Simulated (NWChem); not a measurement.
```csv
,SMILES,formula,geometry optimised at
A,[Br][Al]([NH2])[Cl],AlNH2BrCl,B3LYP/6-31G* (spherical d)
B,ClBI,BHICl,PBE-D3(BJ)/def2-SVP
C,[NH2][Zr](=[NH])[OH],ZrN2H4O,PBE0/def2-SVP
D,[OH][Al]([PH2])[CH3],CH6AlOP,PBE0/def2-SVP
```

Question: Rank by dipole moment, lowest first, as NWChem gives it at PBE/def2-SVP; def2 core potentials past Kr. Flexible species stand in one conformer each, which need not be the lowest.

Answer: B (0.16 D), D (0.83 D), C (2.00 D), A (2.54 D)
